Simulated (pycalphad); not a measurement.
Computed with pycalphad from the COST 507 light-alloy database (1999), at 1 atm. The database dates from 1999; later assessments differ in places, in temperatures and in the compounds included. Amounts are mole fractions of atoms. Kinetics are ignored, which matters at the lower temperatures.

Give the equilibrium state of Ti-2.77Ta (at.%) at 750 K.


```
T = 750.00 K, P = 101325 Pa, N = 1 mol of atoms
G = -29918 J/mol, H = 13206 J/mol, S = 57.50 J/(mol K)  (SER reference)
chemical potentials (J/mol): Ti -29670, Ta -38640
phase             fraction      x(Ti)      x(Ta)
HCP_A3              0.9951     0.9759     0.0241
BCC_A2              0.0049     0.2448     0.7552
```

BCC_A2 is bcc; HCP_A3 is hcp.
